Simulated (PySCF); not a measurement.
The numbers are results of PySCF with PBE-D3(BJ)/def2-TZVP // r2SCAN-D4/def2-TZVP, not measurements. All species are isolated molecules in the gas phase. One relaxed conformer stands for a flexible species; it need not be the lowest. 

Reference species (SMILES): `[H]/N=C(\N)OC` (neutral, multiplicity 1).

```yaml
HOMO–LUMO gap: 5.73 eV
HOMO: -5.71 eV
```

Changed species: `O/C=N/CN`.

Problem. Predict the effect on the HOMO–LUMO gap and HOMO.

Solution. the HOMO–LUMO gap falls by 0.76 eV, to 4.97 eV; the HOMO is nearly the same.
